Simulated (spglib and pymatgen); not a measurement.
# EuAsPd structure problem

```
CELL_PARAMETERS angstrom
      4.28963     0.00000     0.00000
     -2.14482     3.71493     0.00000
      0.00000     0.00000     8.42993
ATOMIC_POSITIONS crystal
  Eu 0.00000 0.00000 0.50000
  Eu 0.00000 0.00000 0.00000
  As 0.33333 0.66667 0.25000
  As 0.66667 0.33333 0.75000
  Pd 0.33333 0.66667 0.75000
  Pd 0.66667 0.33333 0.25000
```

Question: Give the reciprocal lattice vectors (with 2π) and the volume of the Brillouin zone.

Answer: rows in 1/Å:
```
1.4647  0.8457  0.0000
0.0000  1.6913  0.0000
0.0000  0.0000  0.7453
```

Zone volume 1.846 Å⁻³.

Question: Reduce the Γ-centred 12×12×6 Monkhorst–Pack mesh by symmetry and time reversal: how many points are left?

Answer: 76 of 864.

Structure: Materials Project mp-1025079, relaxed with DFT. Worked out with spglib and pymatgen to 0.01 Å.
